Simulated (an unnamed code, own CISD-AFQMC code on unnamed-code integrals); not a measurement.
HOS, SMILES `[O+]S` (lower singlet) (charge 1, multiplicity 1). This singlet lies 1.22 eV below the relaxed triplet at the level composite: frozen-core CCSD(T) with HF/cc-pV5Z and the correlation energy extrapolated as X^-3 from cc-pVQZ and cc-pV5Z, plus phaseless AFQMC minus CCSD(T) in cc-pVTZ // B3LYP-D3(BJ)/def2-TZVP (unnamed code).

Z-matrix (Å, degrees):
```
S
O 1 1.4373
H 1 1.3936 2 104.18
```
Charge +1, spin multiplicity 1.

Frozen-core energies in cc-pVDZ from the unnamed code at a geometry from B3LYP-D3(BJ)/def2-TZVP; the HF reference has <S^2> = 0.00 (restricted, and unstable towards unrestricted orbitals) and the T1 diagnostic is 0.018.

| level | energy (Ha) | difference from CCSDTQ (mHa) |
|---|---|---|
| HF | -472.54838 | 353.33 |
| MP2 | -472.87201 | 29.69 |
| CCSD | -472.88695 | 14.76 |
| CCSD(T) | -472.89953 | 2.18 |
| CCSDT | -472.90002 | 1.68 |
| CCSDT(Q) | -472.90197 | -0.26 |
| phaseless AFQMC, CISD trial (own CISD-AFQMC code on the unnamed code integrals; ±0.38 mHa) | -472.90177 | -0.07 |
| CCSDTQ | -472.90170 | 0.00 |
